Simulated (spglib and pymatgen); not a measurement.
A powder of Ho(CoB)$_{2}$ is tetragonal.

Simulated powder pattern, Ag Kα, λ = 0.560885 Å (kinematic, ideal powder, no thermal factors, no anomalous dispersion; the 18 strongest lines at most, above 1 %, up to 2θ = 30°):

| 2θ (°) | I/Imax (%) |
|---|---|
| 9.76 | 81 |
| 13.85 | 47 |
| 13.89 | 28 |
| 14.67 | 100 |
| 18.30 | 31 |
| 19.67 | 15 |
| 20.78 | 24 |
| 23.03 | 22 |
| 23.05 | 26 |
| 24.64 | 24 |
| 26.00 | 10 |
| 26.13 | 5.6 |
| 26.99 | 12 |
| 27.83 | 4.8 |
| 27.99 | 3.7 |
| 29.57 | 5.1 |
| 29.59 | 11 |
| 29.98 | 22 |

Question: What lattice and cell parameters give these lines?

Answer: Centring I, a = b = 3.527 Å, c = 9.279 Å, α = β = γ = 90.00°. Lines: 9.76° (101), 13.85° (103), 13.89° (004), 14.67° (112), 18.30° (200), 19.67° (105), 20.78° (211), 23.03° (213), 23.05° (204), 24.64° (116), 26.00° (220), 26.13° (107), 26.99° (215), 27.83° (301), 27.99° (008), 29.57° (303), 29.59° (224), 29.98° (312). The structure behind the pattern has space group I4/mmm (No. 139); the lines alone need not fix it.

The structure is the DFT-relaxed one (GGA, GGA+U or r2SCAN) of Materials Project entry mp-573995. Analysis: spglib and pymatgen, 0.01 Å.
